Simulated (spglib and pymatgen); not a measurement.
**Ag3PO4: a form to analyse**

Given:

```xyz
16
Lattice="6.0141 0.0000 0.0000 0.0000 6.0141 0.0000 0.0000 0.0000 6.0141" Properties=species:S:1:pos:R:3 pbc="T T T"
Ag     0.0000     3.0071     1.5035
Ag     0.0000     3.0071     4.5106
Ag     1.5035     0.0000     3.0071
Ag     4.5106     0.0000     3.0071
Ag     3.0071     1.5035     0.0000
Ag     3.0071     4.5106     0.0000
P      3.0071     3.0071     3.0071
P      0.0000     0.0000     0.0000
O      5.1201     5.1201     5.1201
O      2.1130     3.9011     3.9011
O      0.8941     0.8941     5.1201
O      3.9011     2.1130     3.9011
O      5.1201     0.8941     0.8941
O      2.1130     2.1130     2.1130
O      0.8941     5.1201     0.8941
O      3.9011     3.9011     2.1130
```

Question: Find the space group, the conventional cell and the occupied Wyckoff positions.

Answer: Cubic, point group -43m, Pearson symbol cP16; the primitive cell holds 16 atoms. Sites, in one of the equivalent choices of origin:

Space group P-43n (No. 218); a = b = c = 6.0141 Å, α = β = γ = 90.00°

```csv
atom,site,symmetry,x,y,z
Ag,6d,-4..,0.0000,0.5000,0.2500
P,2a,23.,0.0000,0.0000,0.0000
O,8e,.3.,0.3513,0.3513,0.3513
```

Coordinates from mp-4198 of the Materials Project (computed, not measured). (spglib and pymatgen; tolerance 0.01 Å.)
